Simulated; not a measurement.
# TlBiO3 (model cell, started as cubic perovskite with Bi in the octahedra): a soft mode frozen in, part 2 of 3

Aim: this structure of TlBiO3 (model cell, started as cubic perovskite with Bi in the octahedra) is to be tested for unstable modes, and one is followed downhill.

DFT PBEsol, scalar-relativistic, plane waves, PAW; PAW set soft_1.

So far, highest frequency on the path or at a solved wavevector (cm⁻¹): step 2 (phonons on a q mesh) 559. Also lowest frequency on the path (cm⁻¹): step 2 -78.9.

The structure was built from a prototype and need not be the compound's stable phase.

### Step 3. The mode frozen in, largest atomic shift 0 Å

The mode followed lies at q = (-0.5, -0.5, -0.5) with frequency 78.9i cm⁻¹ and is 3-fold degenerate, the softest among the wavevectors solved. At small amplitude the distorted cell has space group no. 140 by a symmetry search on the positions. The undistorted cell that holds it gives the zero of energy on the same k mesh.

System of this step: TlBiO3 (model cell, started as cubic perovskite with Bi in the octahedra). Symmetry: Pm-3m, No. 221, cubic system. The conventional cell has a = 4.242 Å, b = 4.242 Å, c = 4.242 Å, α = 90.00°, β = 90.00°, γ = 90.00°. Nearest to Tl lie 12 O at 3.00 Å. Nearest to Bi lie 6 O at 2.12 Å. Nearest to O lie 2 Bi at 2.12 Å. Farther neighbours and most contacts between anions are not listed.

The input, input.yaml:

```yaml
crystal:
  lattice:
    - [4.2417336508, 4.2417336508, 0.0]
    - [4.2417336508, 0.0, 4.2417336508]
    - [4.2417336508, 0.0, -4.2417336508]
  atoms:
    - { symbol: Tl, position: [0.0, 0.0, 0.0] }
    - { symbol: Tl, position: [0.0, 0.5, 0.5] }
    - { symbol: Bi, position: [0.5, 0.25, 0.75] }
    - { symbol: Bi, position: [0.5, 0.75, 0.25] }
    - { symbol: O, position: [0.5, 0.0, 0.0] }
    - { symbol: O, position: [0.5, 0.5, 0.5] }
    - { symbol: O, position: [0.0, 0.5, 0.0] }
    - { symbol: O, position: [0.0, 0.0, 0.5] }
    - { symbol: O, position: [0.5, 0.0, 0.5] }
    - { symbol: O, position: [0.5, 0.5, 0.0] }
kpoints:
  mp_grid: { grid: [8, 8, 8] }
hamiltonian:
  xc: pbesol
  pseudopotentials: { kind: paw, paw: { folder: soft_1 }, xc_functional: pbe }
scf:
  occupations: { method: methfessel_paxton, width: 0.2 }
output:
  forces: true
  stress: true
  eigenvalues: true
```

On the command line:

```sh
> dft run input.yaml --threads 4 --pin off --max-ram 16384MiB --backend cpu --events-out ev --progress --plain --runs-dir out
```

Numbers of over 12 decimals in the logs are rounded to 6 here.

The program printed:

```text
[...]
Crystal: 10 atoms, lattice volume = 152.637 Å³
Basis set: ecut = 420 eV, 2975 PW (Γ), exchange–correlation on 90×90×90 points (8 copies of the dense FFT grid, shifted against one another)
Bands: 56, of which v1, the nominal top of the filled ones, is band 46 counted from 1 (45 counted from 0)
Symmetry: 96 space group operations
[...]
k-points: 29 of 512
[...]
k-point 0: bands = [... 42 lower, 7.5544, 7.5544, 8.4417, 8.4417, 8.4417, 13.7664, 13.9899, 13.9899, ... 6 higher]
  k-point 1: bands = [... 42 lower, 7.5422, 7.5854, 8.3742, 8.3742, 8.4041, 12.8711, 14.2352, 14.2352, ... 6 higher]
  k-point 2: bands = [... 42 lower, 7.6738, 8.1889, 8.2392, 8.2392, 8.2993, 11.8061, 14.5466, 14.7682, ... 6 higher]
  k-point 28: bands = [... 42 lower, 8.0679, 8.0679, 9.0422, 9.0422, 10.8348, 10.8348, 13.6413, 13.6413, ... 6 higher]
[key lines of the parts left out:]
SCF converged after 9 iterations
Free energy (F): -50441.338738 eV
Fermi energy:    8.940197 eV
P = ⅓ Tr σ = -0.0389 GPa (-0.389 kbar)
```

It took 3.9 s on 4 threads of Arm Neoverse V1, shared host; peak memory 0.62 GiB.

This step gave:

- pressure: -0.03891 GPa
- energy from the undistorted cell: 0 meV/atom

The run ends at a pressure of -0.04 GPa.

### Step 4. The mode frozen in, largest atomic shift 0.32 Å

The atoms are moved along the unstable eigenvector, the largest shift by 0.32 Å, with the cell fixed.

Changes to input.yaml since step 3:

```diff
@@ -10,8 +10,8 @@
     - { symbol: Bi, position: [0.5, 0.75, 0.25] }
-    - { symbol: O, position: [0.5, 0.0, 0.0] }
-    - { symbol: O, position: [0.5, 0.5, 0.5] }
+    - { symbol: O, position: [0.5, 0.0377204259, 0.0377204259] }
+    - { symbol: O, position: [0.5, 0.4622795741, 0.4622795741] }
     - { symbol: O, position: [0.0, 0.5, 0.0] }
     - { symbol: O, position: [0.0, 0.0, 0.5] }
-    - { symbol: O, position: [0.5, 0.0, 0.5] }
-    - { symbol: O, position: [0.5, 0.5, 0.0] }
+    - { symbol: O, position: [0.5, -0.0377204259, 0.5377204259] }
+    - { symbol: O, position: [0.5, 0.5377204259, -0.0377204259] }
 kpoints:
@@ -27 +27,5 @@
   eigenvalues: true
+  write_density: true
+  write_potential: true
+  elf: true
+  volumetric_format: npy
```

The program printed:

```text
[...]
Crystal: 10 atoms, lattice volume = 152.637 Å³
Basis set: ecut = 420 eV, 2975 PW (Γ), exchange–correlation on 90×90×90 points (8 copies of the dense FFT grid, shifted against one another)
Bands: 56, of which v1, the nominal top of the filled ones, is band 46 counted from 1 (45 counted from 0)
Symmetry: 16 space group operations
[...]
k-points: 59 of 512
[...]
k-point 0: bands = [... 42 lower, 7.5050, 8.1718, 8.3996, 8.3996, 8.7105, 13.4387, 13.9298, 13.9298, ... 6 higher]
  k-point 1: bands = [... 42 lower, 7.6220, 8.2161, 8.3431, 8.3547, 8.6783, 12.6800, 14.1520, 14.2108, ... 6 higher]
  k-point 2: bands = [... 42 lower, 8.1803, 8.2070, 8.2697, 8.4261, 8.6424, 11.6511, 14.5332, 14.6517, ... 6 higher]
  k-point 58: bands = [... 42 lower, 7.6620, 8.1046, 9.0954, 9.3275, 10.3474, 11.8198, 13.6876, 13.8733, ... 6 higher]
[key lines of the parts left out:]
SCF converged after 9 iterations
Free energy (F): -50441.361469 eV
Fermi energy:    9.174033 eV
P = ⅓ Tr σ = -0.2627 GPa (-2.627 kbar)
```

Wall time 10 s (4 threads); peak memory 0.75 GiB.

Numbers from this step:

| Quantity | Value |
| --- | --- |
| pressure | -0.2627 GPa |
| energy from the undistorted cell | -2.197 meV/atom |

The energy, extrapolated to zero smearing, is -2.20 meV/atom against the undistorted cell.

The run ends at a pressure of -0.26 GPa, with forces up to 0.011 eV/Å.

### Step 5. Energy along the mode, all amplitudes (two of the runs are shown above)

An imaginary frequency means negative curvature, so the energy should fall and then rise again as anharmonic terms take over.

Numbers from this step:

* depth at the lowest point sampled: 2.197 meV/atom
* largest atomic shift at that point: 0.32 Å

Energy from the parent against largest atomic shift:

| largest atomic shift (Å) | energy from the parent (meV/atom) |
| --- | --- |
| 0.000 | 0 |
| 0.040 | -0.106 |
| 0.080 | -0.407 |
| 0.140 | -1.10 |
| 0.220 | -2.01 |
| 0.320 | -2.20 |
| 0.450 | -0.576 |
| 0.600 | 3.48 |

Displacement at unit largest shift by atom:

| atom | x (Å) | y (Å) | z (Å) | size |
| --- | --- | --- | --- | --- |
| Tl1 | 0.00 | 0.00 | 0.00 | 0.00 |
| Tl2 | 0.00 | 0.00 | 0.00 | 0.00 |
| Bi3 | 0.00 | 0.00 | 0.00 | 0.00 |
| Bi4 | 0.00 | 0.00 | 0.00 | 0.00 |
| O5 | 1.00 | 0.00 | 0.00 | 1.00 |
| O6 | -1.00 | 0.00 | 0.00 | 1.00 |
| O7 | 0.00 | 0.00 | 0.00 | 0.00 |
| O8 | 0.00 | 0.00 | 0.00 | 0.00 |
| O9 | 0.00 | 0.00 | -1.00 | 1.00 |
| O10 | 0.00 | 0.00 | 1.00 | 1.00 |

The lowest of the steps tried is at 0.32 Å, 2.20 meV/atom below the parent; the bottom of the well need not coincide with a step.

### Step 6. Relaxation from the frozen mode

Starting from the lowest point found, all atoms and the cell are let go, so that strain and other modes of the same symmetry can join in.

Changes to input.yaml since step 4:

```diff
@@ -27,5 +27,6 @@
   eigenvalues: true
-  write_density: true
-  write_potential: true
-  elf: true
-  volumetric_format: npy
+relax:
+  adjacent_minimum: "off"
+  f_tol: 0.002
+  max_steps: 120
+  cell: { stress_tol: 0.03 }
```

The program printed:

```text
[...]
Crystal: 10 atoms, lattice volume = 152.637 Å³
Basis set: ecut = 420 eV, 2975 PW (Γ), exchange–correlation on 90×90×90 points (8 copies of the dense FFT grid, shifted against one another)
Bands: 56, of which v1, the nominal top of the filled ones, is band 46 counted from 1 (45 counted from 0)
Symmetry: 16 space group operations
[...]
k-points: 59 of 512
[...]
SCF iter   1: F=—  HF=-50443.838221 eV  |F-HF|=—  |Δ(HF+E_count)|=         —  Δρ=6.28e-2  dr2=7.21e0  ethr=3.10e-3  ⟨swp⟩=6.0  Hψ=13384  notcnv=0
[...]
SCF iter   9: F=-50441.361469 eV  HF=-50441.361469 eV  |F-HF|=6.84e-9  |Δ(HF+E_count)|=   1.52e-7  S|Δr|=    0.00e0  Δρ=4.47e-6  dr2=4.85e-8  ethr=1.09e-10  ⟨swp⟩=10.9  Hψ=15556  notcnv=0
SCF 1 converged in 9 iterations: F = -50441.361469 eV  dr2 = 4.85e-8
[...]
relax step   1: F+E_penalty+E_count = -50441.36146930 eV  Δ(F+E_penalty+E_count) = +0.000e0 eV  max|allowed force component| = 1.113e-2 eV/Å  Δτ_max = 0.0000 Å  P = -0.263 GPa  Ω = 152.637 Å³  (9 SCF iters, dr2 threshold 1.00e-7 eV, accepted)
Crystal: 10 atoms, lattice volume = 152.028 Å³
Basis set: ecut = 420 eV, 2939 PW (Γ), exchange–correlation on 90×90×90 points (8 copies of the dense FFT grid, shifted against one another)
[...]
SCF iter   5: F=-50441.370220 eV  HF=-50441.370220 eV  |F-HF|=1.68e-7  |Δ(HF+E_count)|=   4.46e-7  S|Δr|=    0.00e0  Δρ=8.31e-6  dr2=2.50e-7  ethr=1.09e-9  ⟨swp⟩=6.0  Hψ=13070  notcnv=0
SCF 2 converged in 5 iterations: F = -50441.370220 eV  dr2 = 2.50e-7
[...]
relax step   2: F+E_penalty+E_count = -50441.37022008 eV  Δ(F+E_penalty+E_count) = -8.751e-3 eV  max|allowed force component| = 2.442e-4 eV/Å  Δτ_max = 0.0062 Å  P = +0.130 GPa  Ω = 152.028 Å³  energy of the carried Pulay correction = +1.199e-3 eV  (5 SCF iters, dr2 threshold 1.00e-6 eV, accepted)
Crystal: 10 atoms, lattice volume = 152.394 Å³
Basis set: ecut = 420 eV, 2963 PW (Γ), exchange–correlation on 90×90×90 points (8 copies of the dense FFT grid, shifted against one another)
[...]
SCF iter   5: F=-50441.371241 eV  HF=-50441.371241 eV  |F-HF|=1.63e-7  |Δ(HF+E_count)|=   9.82e-8  S|Δr|=    0.00e0  Δρ=8.55e-6  dr2=2.92e-7  ethr=1.09e-9  ⟨swp⟩=4.0  Hψ=9834  notcnv=0
SCF 3 converged in 5 iterations: F = -50441.371241 eV  dr2 = 2.92e-7
relax step   3: F+E_penalty+E_count = -50441.37124104 eV  Δ(F+E_penalty+E_count) = -1.021e-3 eV  max|allowed force component| = 9.483e-3 eV/Å  Δτ_max = 0.0060 Å  P = -0.190 GPa  Ω = 152.394 Å³  energy of the carried Pulay correction = +4.788e-4 eV  (5 SCF iters, dr2 threshold 1.00e-6 eV, accepted)
[...]
relax step   4: F+E_penalty+E_count = -50441.37222984 eV  Δ(F+E_penalty+E_count) = -9.888e-4 eV  max|allowed force component| = 8.146e-3 eV/Å  Δτ_max = 0.0051 Å  P = +0.062 GPa  Ω = 152.052 Å³  energy of the carried Pulay correction = +1.151e-3 eV  (4 SCF iters, dr2 threshold 2.04e-7 eV, accepted)
[...]
relax step   5: F+E_penalty+E_count = -50441.37234307 eV  Δ(F+E_penalty+E_count) = -1.132e-4 eV  max|allowed force component| = 6.279e-3 eV/Å  Δτ_max = 0.0058 Å  P = +0.035 GPa  Ω = 152.078 Å³  energy of the carried Pulay correction = +1.101e-3 eV  (5 SCF iters, dr2 threshold 1.91e-8 eV, accepted)
[...]
relax step   6: F+E_penalty+E_count = -50441.37251848 eV  Δ(F+E_penalty+E_count) = -1.754e-4 eV  max|allowed force component| = 1.853e-3 eV/Å  Δτ_max = 0.0144 Å  P = -0.002 GPa  Ω = 152.101 Å³  energy of the carried Pulay correction = +1.054e-3 eV  (6 SCF iters, dr2 threshold 6.92e-9 eV, accepted)
[...]
relax step   7: F+E_penalty+E_count = -50441.37257121 eV  Δ(F+E_penalty+E_count) = -5.273e-5 eV  max|allowed force component| = 1.105e-5 eV/Å  Δτ_max = 0.0068 Å  P = -0.000 GPa  Ω = 152.087 Å³  energy of the carried Pulay correction = +1.082e-3 eV  (8 SCF iters, accepted)
[...]
relax step   8: F+E_penalty+E_count = -50441.37189303 eV  Δ(F+E_penalty+E_count) = +6.782e-4 eV  max|allowed force component| = 7.210e-5 eV/Å  Δτ_max = 0.0000 Å  P = -0.010 GPa  Ω = 152.087 Å³  stress off target by 4.40e-2 GPa  SCF on the basis re-selected at this cell (its energy is not comparable with the rows above)  (5 SCF iters)
[...]
relax step   9: F+E_penalty+E_count = -50441.37195726 eV  Δ(F+E_penalty+E_count) = -6.422e-5 eV  max|allowed force component| = 3.977e-4 eV/Å  Δτ_max = 0.0034 Å  P = +0.000 GPa  Ω = 152.062 Å³  energy of the carried Pulay correction = +4.706e-5 eV  (6 SCF iters, dr2 threshold 4.85e-9 eV, accepted)
[...]
SCF iter   5: F=-50441.371934 eV  HF=-50441.371934 eV  |F-HF|=2.91e-11  |Δ(HF+E_count)|=  3.64e-11  S|Δr|=    0.00e0  Δρ=4.22e-8  dr2=3.41e-12  ethr=1.00e-12  ⟨swp⟩=4.0  Hψ=9839  notcnv=0
SCF 10 converged in 5 iterations: F = -50441.371934 eV  dr2 = 3.41e-12
relax step  10: F+E_penalty+E_count = -50441.37193366 eV  Δ(F+E_penalty+E_count) = +2.360e-5 eV  max|allowed force component| = 3.981e-4 eV/Å  Δτ_max = 0.0000 Å  P = -0.000 GPa  Ω = 152.062 Å³  stress off target by 2.22e-2 GPa  SCF on the basis re-selected at this cell (its energy is not comparable with the rows above)  (5 SCF iters)
[...]
SCF converged after 5 iterations
[...]
Free energy (F): -50441.371934 eV
[...]
Internal energy: -50441.358420 eV  (E = F + TS)
E sigma→0 (E₀):  -50441.368555 eV
Entropy (-TS):   -0.013514 eV (-1.351 meV/atom)
Fermi energy:    9.291016 eV
[...]
--- Forces (eV/Å), atoms counted from 1 ---
  atom   1  Tl     0.00000000     0.00000000     0.00000000
  atom   2  Tl     0.00000000     0.00000000     0.00000000
  atom   3  Bi     0.00000000     0.00000000     0.00000000
  atom   4  Bi     0.00000000     0.00000000    -0.00000000
  atom   5  O      0.00039812     0.00000000     0.00000000
  atom   6  O     -0.00039812    -0.00000000     0.00000000
  atom   7  O      0.00000000     0.00000000     0.00000000
  atom   8  O     -0.00000000     0.00000000    -0.00000000
  atom   9  O      0.00000000    -0.00000000    -0.00039812
  atom  10  O      0.00000000    -0.00000000     0.00039812
  max |Σ_I F_I| component: 6.94e-18 eV/Å
--- Stress (GPa, compression-positive) ---
        0.011006       0.000000       0.000000
        0.000000      -0.022210       0.000000
        0.000000       0.000000       0.011006
  P = ⅓ Tr σ = -0.0001 GPa (-0.001 kbar)
--- Band table (eV; the first three rows and the last of 59) ---
  k-point 0: bands = [... 42 lower, 7.5637, 8.3376, 8.4410, 8.4410, 8.8276, 13.4371, 13.9109, 14.0895, ... 6 higher]
  k-point 1: bands = [... 42 lower, 7.6948, 8.3670, 8.3979, 8.4055, 8.8004, 12.7063, 14.1931, 14.3017, ... 6 higher]
  k-point 2: bands = [... 42 lower, 8.2373, 8.2633, 8.3346, 8.5893, 8.7754, 11.6911, 14.5533, 14.7732, ... 6 higher]
  k-point 58: bands = [... 42 lower, 7.7140, 8.0683, 9.0907, 9.3771, 10.3183, 11.8979, 13.9779, 13.9819, ... 6 higher]
--- Relaxed structure (8 steps of the walk, 8 accepted, 2 SCFs on fresh bases) ---
  F+E_penalty+E_count = -50441.37193366 eV   max|allowed force component| = 3.981e-4 eV/Å   (the final SCF, on the basis selected at the relaxed cell)
  cell:  # Å, volume = 152.0622 Å³
    - [4.211217, 4.287223, 0]
    - [4.211217, 0, 4.211217]
    - [4.211217, 0, -4.211217]
  atoms:
    - { symbol: Tl, position: [0, 0, 0] }
    - { symbol: Tl, position: [0, 0.500000, 0.500000] }
    - { symbol: Bi, position: [0.500000, 0.250000, 0.750000] }
    - { symbol: Bi, position: [0.500000, 0.750000, 0.250000] }
    - { symbol: O, position: [0.500000, 0.043351, 0.043351] }
    - { symbol: O, position: [0.500000, 0.456649, 0.456649] }
    - { symbol: O, position: [0, 0.500000, 0.0] }
    - { symbol: O, position: [0, 0.0, 0.500000] }
    - { symbol: O, position: [0.500000, -0.043351, 0.543351] }
    - { symbol: O, position: [0.500000, 0.543351, -0.043351] }
```

Elapsed: 70 s, on 4 threads; peak memory 0.78 GiB; 4.5 min of CPU time.

The steps of the relaxation:

| step | energy less that of the first step (eV) | largest force component (eV/Å) | pressure (GPa) | volume (Å³) |
| --- | --- | --- | --- | --- |
| 1 | 0.0000 | 0.0111 | -0.26 | 152.64 |
| 2 | -0.0088 | 0.0002 | 0.13 | 152.03 |
| 3 | -0.0098 | 0.0095 | -0.19 | 152.39 |
| 4 | -0.0108 | 0.0081 | 0.06 | 152.05 |
| 5 | -0.0109 | 0.0063 | 0.03 | 152.08 |
| 6 | -0.0110 | 0.0019 | 0.00 | 152.10 |
| 7 | -0.0111 | 0.0000 | 0.00 | 152.09 |
| 8* | -0.0104 | 0.0001 | -0.01 | 152.09 |
| 9 | -0.0105 | 0.0004 | 0.00 | 152.06 |
| 10* | -0.0105 | 0.0004 | 0.00 | 152.06 |

Relaxation steps marked * repeat the geometry before them on a plane-wave basis chosen anew for their cell, so energy and pressure can jump there.

Forces are held to the 16 operations that the run works with; a distortion that breaks them can't arise in this run.

| conventional cell, symmetrised | before | after | change |
| --- | --- | --- | --- |
| a (Å) | 5.999 | 5.956 | -0.7 % |
| b (Å) | 5.999 | 5.956 | -0.7 % |
| c (Å) | 8.483 | 8.574 | +1.1 % |
| volume (Å³/atom) | 15.26 | 15.21 | -0.4 % |

The atoms that moved most (Å, as changes of fractional coordinates times the final cell):

| atom | dx | dy | dz | length |
| --- | --- | --- | --- | --- |
| O9 | 0.000 | 0.000 | -0.047 | 0.047 |
| O10 | 0.000 | 0.000 | 0.047 | 0.047 |
| O5 | 0.047 | 0.000 | 0.000 | 0.047 |
| O6 | -0.047 | 0.000 | 0.000 | 0.047 |

Numbers from this step:

```
pressure        : -6.60e-5 GPa
volume per atom : 15.21 Å³
```

The distorted start has space group I4/mcm; the relaxation ends in I4/mcm.

### Step 7. The new phase in its own primitive cell

The relaxed structure is symmetrised, reduced to its primitive cell and relaxed tightly, as its phonons need.

input.yaml, the sections that differ from step 6:

```yaml
crystal:
  lattice:
    - [-2.9777798244, 2.9777798244, 4.2872229443]
    - [2.9777798244, -2.9777798244, 4.2872229443]
    - [2.9777798244, 2.9777798244, -4.2872229443]
  atoms:
    - { symbol: Tl, position: [0.75, 0.25, 0.5] }
    - { symbol: Tl, position: [0.25, 0.75, 0.5] }
    - { symbol: Bi, position: [0.0, 0.0, 0.0] }
    - { symbol: Bi, position: [0.5, 0.5, 0.0] }
    - { symbol: O, position: [0.7066490417, 0.2066490417, 0.9132980835] }
    - { symbol: O, position: [0.2933509583, 0.7933509583, 0.0867019165] }
    - { symbol: O, position: [0.75, 0.75, 0.0] }
    - { symbol: O, position: [0.25, 0.25, 0.0] }
    - { symbol: O, position: [0.2066490417, 0.2933509583, 0.5] }
    - { symbol: O, position: [0.7933509583, 0.7066490417, 0.5] }
relax:
  adjacent_minimum: "off"
  f_tol: 0.001
  max_steps: 60
  cell: { stress_tol: 0.01 }
# kpoints, hamiltonian, scf, output: as in step 6
```

The program printed:

```text
[...]
Crystal: 10 atoms, lattice volume = 152.062 Å³
Basis set: ecut = 420 eV, 2963 PW (Γ), exchange–correlation on 90×90×90 points (8 copies of the dense FFT grid, shifted against one another)
Bands: 56, of which v1, the nominal top of the filled ones, is band 46 counted from 1 (45 counted from 0)
Symmetry: 16 space group operations
[...]
k-points: 59 of 512
[...]
- { symbol: Tl, position: [0.250000, 0.75, 0.5] }
    - { symbol: Bi, position: [0, 0, 0] }
    - { symbol: Bi, position: [0.5, 0.5, 0] }
    - { symbol: O, position: [0.706650, 0.206650, 0.913300] }
    - { symbol: O, position: [0.293350, 0.793350, 0.086700] }
    - { symbol: O, position: [0.75, 0.75, 0] }
    - { symbol: O, position: [0.25, 0.25, 0] }
    - { symbol: O, position: [0.206650, 0.293350, 0.5] }
    - { symbol: O, position: [0.793350, 0.706650, 0.5] }
[key lines of the parts left out:]
SCF converged after 5 iterations
Free energy (F): -50441.371928 eV
Fermi energy:    9.290923 eV
P = ⅓ Tr σ = -0.0003 GPa (-0.003 kbar)
```

Run time: 34 s. Hardware: 4 threads; peak memory 0.78 GiB; 2.2 min of CPU time.

Little changed from the start: no atom moved by 0.005 Å and no cell edge by 0.1 %.

This step gave:

```
pressure : -2.56e-4 GPa
```

The largest force component left is 0.014 meV/Å and the pressure is 0.000 GPa, within the tolerances set. The cell now holds 15.21 Å³/atom.

(Part 2 of 3 ends here.)

[Logs are printed without paths, hosts, clocks, repeated set-up lines and the standing remarks that a program may print on its own settings, such as how far it seeks lower states.]

[Hosts, paths, dates, database ids (printed as entryN), source tags and the programs' standing remarks are cut or masked in the printed files.]
